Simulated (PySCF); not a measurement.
Gas-phase reaction: C3H4 (allene) + C3H8 ⇌ 2 C3H6 (cyclic)

Computed with PySCF and rigid-rotor harmonic-oscillator thermochemistry at 1 bar. 'Table' is the NASA 1993 thermochemical table (part measured, part estimated). † marks an energy on the PBE0/def2-TZVP geometry and frequencies; other levels use their own. CCSD(T) freezes the core. 6-31G* has spherical d functions here. All species are closed-shell singlets. CCSD(T) isn't extrapolated to the basis-set limit; its ΔH°(298 K) is 18.2 kJ in def2-SVP and 23.9 kJ in def2-TZVPP. The harmonic model lacks anharmonicity and excited electronic states, which grow with temperature; levels with a mode under 35 cm⁻¹ are left out. Internal rotation in C3H8 is treated as a harmonic vibration of one conformer, which makes the entropy rough.

log10 K (1 bar standard state):

```tsv
T (K)	table	BLYP/def2-TZVP†	CCSD(T)/def2-SVP†	CCSD(T)/def2-TZVPP†	HF/6-31G*
600	-4.0	-7.5	-3.7	-4.2	-4.3
800	-3.6	-6.2	-3.3	-3.7	-3.8
1400	-3.1	-4.6	-3.0	-3.2	-3.2
1600	-3.0	-4.3	-2.9	-3.1	-3.1
1800	-3.0	-4.1	-2.8	-3.0	-3.0
```
Ten kJ in ΔG° is worth 0.87 decades in K at 600 K and 0.29 at 1800 K.
